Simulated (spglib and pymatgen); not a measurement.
A powder of Cs₂KPrBr₆ is cubic.

Simulated powder pattern, Mo Kα, λ = 0.71073 Å (kinematic, ideal powder, no thermal factors, no anomalous dispersion; the 18 strongest lines at most, above 1 %, up to 2θ = 45°):

| 2θ (°) | I/Imax (%) |
|---|---|
| 5.80 | 18 |
| 9.48 | 42 |
| 11.62 | 71 |
| 13.42 | 100 |
| 16.46 | 21 |
| 19.03 | 78 |
| 21.30 | 11 |
| 22.35 | 36 |
| 23.36 | 29 |
| 25.26 | 13 |
| 27.04 | 14 |
| 29.51 | 15 |
| 30.30 | 38 |
| 33.27 | 28 |
| 35.35 | 11 |
| 40.45 | 10 |
| 41.05 | 17 |
| 43.38 | 11 |

### Question
What lattice and cell parameters give these lines?

### Answer
Centring F, a = b = c = 12.163 Å, α = β = γ = 90.00°. Lines: 5.80° (111), 9.48° (220), 11.62° (222), 13.42° (400), 16.46° (422), 19.03° (440), 21.30° (620), 22.35° (622), 23.36° (444), 25.26° (642), 27.04° (800), 29.51° (662), 30.30° (840), 33.27° (844), 35.35° (10 2 2)+(666), 40.45° (10 6 2), 41.05° (884)+(12 0 0), 43.38° (12 4 0). The structure behind the pattern has space group Fm-3m (No. 225); the lines alone need not fix it.

Structure: Materials Project mp-1112754, relaxed with DFT. (spglib and pymatgen; tolerance 0.01 Å.)
